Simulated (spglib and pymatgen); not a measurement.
A powder of TaBe$_{2}$ is cubic.

Simulated powder pattern, Cu Kα, λ = 1.54184 Å (kinematic, ideal powder, no thermal factors, no anomalous dispersion; the 18 strongest lines at most, above 1 %, up to 2θ = 90°):

```csv
2θ (°),I/Imax (%)
23.67,100
39.13,95
46.24,65
56.53,15
62.14,23
70.90,34
75.93,21
84.09,13
88.92,18
```

Q: Index the lines and give the lattice centring and cell parameters.

A: With 1/d² = (h² + k² + l²)/a², the values of sin²θ stand in the ratios 3 : 8 : 11 : 16 : 19 : 24 : 27 : 32 : 35. Centring F, a = b = c = 6.512 Å, α = β = γ = 90.00°. Lines: 23.67° (111), 39.13° (220), 46.24° (311), 56.53° (400), 62.14° (331), 70.90° (422), 75.93° (511)+(333), 84.09° (440), 88.92° (531). The structure behind the pattern has space group Fd-3m, origin choice 1 (No. 227); the lines alone need not fix it.

Structure: Materials Project mp-2676, relaxed with DFT. By spglib and pymatgen, symprec 0.01 Å.
